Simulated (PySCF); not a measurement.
Gas-phase reaction: GeHCl3 + GeO + 2 Cl2 → 2 GeCl3 + HOCl

Energies from PySCF (xtb for GFN2), thermal terms from the rigid-rotor harmonic-oscillator model, ideal gas at 1 bar. † marks an energy on the PBE0/def2-TZVP geometry and frequencies; other levels use their own. CCSD(T) freezes the core. 6-31G* has spherical d functions here. Open shells (unrestricted): GeCl3 (multiplicity 2); the rest are closed-shell singlets. GFN2 has no spin-polarisation term. B3LYP is the form with VWN-RPA correlation. Ge: all electrons, no relativistic terms. GeCl3: computed as isolated molecules; such fragments, hydroxides, amides, oligomers or adducts are transient or little studied in the gas. CCSD(T) isn't extrapolated to the basis-set limit. Warning, large T1 diagnostic: GeO (CCSD(T)/def2-SVP†).

```
level               ΔH°(298 K), kJ
------------------  --------------
B3LYP/6-31G*            (withheld)
BLYP/def2-TZVP†         (withheld)
CCSD(T)/def2-SVP†             -169
GFN2-xTB                      -131
HF/6-31G*               (withheld)
PBE/def2-TZVP†                -189
PBE0/def2-SVP†                -241
PBE0/def2-TZVP          (withheld)
LDA/def2-TZVP†                -208
ωB97M-V/def2-TZVP†            -189
```

Task: What belongs in the gaps?

Result: 
- B3LYP/6-31G*, ΔH°(298 K), kJ: -202
- BLYP/def2-TZVP†, ΔH°(298 K), kJ: -156
- HF/6-31G*, ΔH°(298 K), kJ: -290
- PBE0/def2-TZVP, ΔH°(298 K), kJ: -215
